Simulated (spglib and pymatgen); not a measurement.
Space group Cmcm (No. 63); a = 5.675 Å, b = 10.277 Å, c = 14.221 Å, α = β = γ = 90.00°

```
atom  site  symmetry       x       y       z
----  ----  --------  ------  ------  ------
Ba      8f       m..  0.0000  0.3223  0.0903
Ba      4c       m2m  0.0000  0.0195  0.7500
Cu      4a     2/m..  0.0000  0.0000  0.0000
Ru      8f       m..  0.0000  0.6472  0.1536
O      16h         1  0.2485  0.0701  0.0826
O       8f       m..  0.0000  0.1954  0.5861
O       4c       m2m  0.0000  0.4971  0.2500
O       8g       ..m  0.2709  0.2195  0.2500
```

Question: How many optical modes are there at Γ, of which symmetry, and which show in IR and Raman spectra?

Answer: Point group mmm, 30 atoms in the primitive cell, 90 modes. Γ = 13Ag + 10B1g + 7B2g + 12B3g + 8Au + 14B1u + 15B2u + 11B3u. Acoustic: B1u + B2u + B3u. IR active: 13B1u + 14B2u + 10B3u. Raman active: 13Ag + 10B1g + 7B2g + 12B3g. Silent: 8Au. (Labels as in phonopy's character tables, standard setting.)

The structure is the DFT-relaxed one (GGA, GGA+U or r2SCAN) of Materials Project entry mp-22472. Analysis: spglib and pymatgen, 0.01 Å.
